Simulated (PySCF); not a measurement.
Gas-phase reaction: CH₃C(CH₃)₂CH₃ + C = 2 C₃H₆ (propylene)

Computed with PySCF and rigid-rotor harmonic-oscillator thermochemistry at 1 bar. 'Table' is the NASA 1993 thermochemical table (part measured, part estimated). † marks an energy on the PBE0/def2-TZVP geometry and frequencies. Open shells (unrestricted): C (multiplicity 3); the rest are closed-shell singlets. Spin-orbit splitting is ignored; it lowers the true energy and changes the entropy of C. The table's entry may be an old estimate for CH₃C(CH₃)₂CH₃ (not checked at source).

PBE/def2-TZVP† gives ΔH°(298 K) = -561.8 kJ.

Task: What does ωB97X-V/def2-TZVP† give, and where does the table lie?

Result: ωB97X-V/def2-TZVP†: -495.6 kJ. Table: -510.3 kJ.
